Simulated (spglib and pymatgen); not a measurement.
Simulated powder pattern, Cu Kα, λ = 1.54184 Å (kinematic, ideal powder, no thermal factors, no anomalous dispersion; the 14 strongest lines at most, above 1 %, up to 2θ = 90°):

| 2θ (°) | I/Imax (%) |
|---|---|
| 25.26 | 41 |
| 25.92 | 32 |
| 30.93 | 53 |
| 32.10 | 72 |
| 32.79 | 51 |
| 32.82 | 50 |
| 33.70 | 100 |
| 34.79 | 67 |
| 36.49 | 60 |
| 36.54 | 60 |
| 39.22 | 26 |
| 51.81 | 20 |
| 58.25 | 43 |
| 67.14 | 26 |

Task: Pick the candidate that matches the pattern.
A. YSbO4, P-1 (No. 2), a = 5.3517 Å, b = 7.4776 Å, c = 7.5857 Å, α = 81.05°, β = 88.10°, γ = 89.70°
B. Y3Cu3Sb4, I-43d (No. 220), a = b = c = 9.5678 Å, α = β = γ = 90.00°
C. Y2Si4Mo3, P2₁/c (No. 14), a = 6.8472 Å, b = 6.9145 Å, c = 6.7373 Å, α = γ = 90.00°, β = 108.84°
D. Y5(SiSb)2, Cmce (No. 64), a = 15.1288 Å, b = 7.8798 Å, c = 7.8943 Å, α = β = γ = 90.00°

Result: D, Y5(SiSb)2, Cmce (No. 64), a = 15.1288 Å, b = 7.8798 Å, c = 7.8943 Å, α = β = γ = 90.00°

Other candidates: Y3Cu3Sb4, DFT-relaxed, Materials Project mp-1106051; Y2Si4Mo3, DFT-relaxed, Materials Project mp-2932; YSbO4, DFT-relaxed, Materials Project mp-1207765.

The structure is the DFT-relaxed one (GGA, GGA+U or r2SCAN) of Materials Project entry mp-1207727. By spglib and pymatgen, symprec 0.01 Å.
